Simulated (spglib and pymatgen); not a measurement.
# YPb3 structure problem

The cell below is in an arbitrary setting: basis, origin, orientation and order of atoms are not standard.

```
CELL_PARAMETERS angstrom
     -3.62564    -1.62505    -2.80311
      6.83182     0.43268    -0.65262
     -3.15810    -6.05008    -0.84251
ATOMIC_POSITIONS crystal
  Pb 0.44367 0.90720 0.20452
  Pb 0.44367 0.40720 0.20452
  Pb 0.44367 0.90720 0.70452
  Y  0.44367 0.40720 0.70452
```

Question: What is the symmetry of this crystal? Give space group, standard cell and sites.

Answer: Cubic, point group m-3m, Pearson symbol cP4, Cu3Au type structure; the primitive cell holds 4 atoms. Sites, in one of the equivalent choices of origin:

Space group Pm-3m (No. 221); a = 4.862 Å, b = 4.862 Å, c = 4.862 Å, α = 90.00°, β = 90.00°, γ = 90.00°

```tsv
atom	site	symmetry	x	y	z
Y	1a	m-3m	0.0000	0.0000	0.0000
Pb	3c	4/mm.m	0.0000	0.5000	0.5000
```

Coordinates from mp-20291 of the Materials Project (computed, not measured). Analysis: spglib and pymatgen, 0.01 Å.
